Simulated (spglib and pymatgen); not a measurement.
## CaCu₂O₃ in Pmmn

Space group Pmmn, origin choice 1 (No. 59); a = 4.136 Å, b = 10.089 Å, c = 3.651 Å, α = β = γ = 90.00°

| atom | site | symmetry | x | y | z |
|---|---|---|---|---|---|
| Ca | 2a | mm2 | 0.0000 | 0.0000 | 0.3878 |
| Cu | 4e | m.. | 0.0000 | 0.3363 | 0.1253 |
| O | 2b | mm2 | 0.0000 | 0.5000 | 0.3672 |
| O | 4e | m.. | 0.5000 | 0.3349 | 0.0884 |

Problem. Generate every atomic position in the conventional cell.

Solution. 12 atoms, in fractional coordinates:

```tsv
atom	x	y	z
Ca	0.0000	0.0000	0.3878
Ca	0.5000	0.5000	0.6122
Cu	0.0000	0.3363	0.1253
Cu	0.0000	0.6637	0.1253
Cu	0.5000	0.1637	0.8747
Cu	0.5000	0.8363	0.8747
O	0.0000	0.5000	0.3672
O	0.5000	0.0000	0.6328
O	0.0000	0.1651	0.9116
O	0.0000	0.8349	0.9116
O	0.5000	0.3349	0.0884
O	0.5000	0.6651	0.0884
```

Coordinates from mp-7466 of the Materials Project (computed, not measured). Worked out with spglib and pymatgen to 0.01 Å.
